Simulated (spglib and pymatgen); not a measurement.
```cif
data_Cs16Fe8O20
_chemical_formula_sum 'Cs16 Fe8 O20'
_space_group_name_H-M_alt 'C2/c'
_space_group_IT_number 15
_space_group_name_Hall '-C 2yc'
_cell_length_a 7.44714
_cell_length_b 18.17080
_cell_length_c 7.71181
_cell_angle_alpha 90.000
_cell_angle_beta 106.732
_cell_angle_gamma 90.000
loop_
_atom_site_label
_atom_site_type_symbol
_atom_site_symmetry_multiplicity
_atom_site_Wyckoff_symbol
_atom_site_fract_x
_atom_site_fract_y
_atom_site_fract_z
_atom_site_occupancy
Cs1 Cs 4 e 0.00000 0.53600 0.25000 1
Cs2 Cs 4 e 0.00000 0.01838 0.75000 1
Cs3 Cs 8 f 0.15494 0.32065 0.11563 1
Fe1 Fe 8 f 0.15012 0.15718 0.40253 1
O1 O 8 f 0.12024 0.15034 0.14396 1
O2 O 4 d 0.25000 0.25000 0.50000 1
O3 O 8 f 0.27864 0.08073 0.53339 1
```

Problem. With the formal charges Cs +1, Fe +3, O -2, give the electrostatic site potentials and the Ewald energy per formula unit.

Solution. Ewald energy -226.10 eV per Cs4Fe2O5 (-21815 kJ/mol). Potentials: Cs (4e at 0.000, 0.536, 0.250) -10.14 V, Cs (4e at 0.000, 0.018, 0.750) -8.68 V, Cs (8f) -7.84 V, Fe (8f) -33.28 V, O (8f at 0.120, 0.150, 0.144) 22.98 V, O (4d) 24.33 V, O (8f at 0.279, 0.081, 0.533) 19.36 V (zero of potential: the cell average). This is the point-charge term alone, without repulsion, polarisation or covalency.

Structure: Materials Project mp-1191216, relaxed with DFT. Analysis: spglib and pymatgen, 0.01 Å.
